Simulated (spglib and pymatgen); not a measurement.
In2FeS4 in Fd-3m

Space group Fd-3m, origin choice 1 (No. 227); a = 10.6769 Å, b = 10.6769 Å, c = 10.6769 Å, α = 90.00°, β = 90.00°, γ = 90.00°

| atom | site | symmetry | x | y | z |
|---|---|---|---|---|---|
| In | 16c | .-3m | 0.1250 | 0.1250 | 0.1250 |
| Fe | 8b | -43m | 0.5000 | 0.5000 | 0.5000 |
| S | 32e | .3m | 0.3738 | 0.3738 | 0.3738 |

### Question
What layers does a cut along (111) meet, and what is the surface unit cell?

### Answer
Surface mesh 7.550 Å × 7.550 Å, angle 120.0°, area 49.36 Å². The stacking repeats (up to a lateral shift) every 6.164 Å. Layers (atoms within 0.1 Å grouped), per mesh:

```csv
layer,height (Å),atoms,gap to next (Å)
1,0.01,S4,0.78
2,0.79,Fe,0.77
3,1.56,In,0.77
4,2.33,Fe,0.78
5,3.12,S4,1.53
6,4.65,In3,1.53
```

Structure: Materials Project mp-21112, relaxed with DFT. (spglib and pymatgen; tolerance 0.01 Å.)
